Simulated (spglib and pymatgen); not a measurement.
**HoCuO₂: a form to analyse**

A powder of HoCuO₂ is hexagonal.

Simulated powder pattern, Cu Kα, λ = 1.54184 Å (kinematic, ideal powder, no thermal factors, no anomalous dispersion; the 18 strongest lines at most, above 1 %, up to 2θ = 90°):

| 2θ (°) | I/Imax (%) |
|---|---|
| 15.62 | 34 |
| 29.49 | 24 |
| 30.55 | 20 |
| 31.54 | 24 |
| 33.54 | 100 |
| 43.72 | 26 |
| 50.23 | 3.8 |
| 52.31 | 26 |
| 54.94 | 8.1 |
| 57.45 | 26 |
| 61.20 | 3.4 |
| 62.38 | 21 |
| 63.58 | 16 |
| 70.48 | 6.3 |
| 73.76 | 5.1 |
| 81.41 | 9.3 |
| 86.78 | 14 |
| 88.83 | 9.0 |

Question: Index the lines and give the lattice centring and cell parameters.

Answer: Centring P, a = 3.498 Å, b = 3.498 Å, c = 11.347 Å, α = 90.00°, β = 90.00°, γ = 120.00°. Lines: 15.62° (0002), 29.49° (1 0 -1 0), 30.55° (1 0 -1 1), 31.54° (0004), 33.54° (1 0 -1 2), 43.72° (1 0 -1 4), 50.23° (1 0 -1 5), 52.31° (1 1 -2 0), 54.94° (1 1 -2 2), 57.45° (1 0 -1 6), 61.20° (2 0 -2 0), 62.38° (1 1 -2 4), 63.58° (2 0 -2 2), 70.48° (2 0 -2 4), 73.76° (1 0 -1 8), 81.41° (2 0 -2 6), 86.78° (2 1 -3 2), 88.83° (1 1 -2 8). The structure behind the pattern has space group P6₃/mmc (No. 194); the lines alone need not fix it.

Coordinates from mp-1178161 of the Materials Project (computed, not measured). (spglib and pymatgen; tolerance 0.01 Å.)
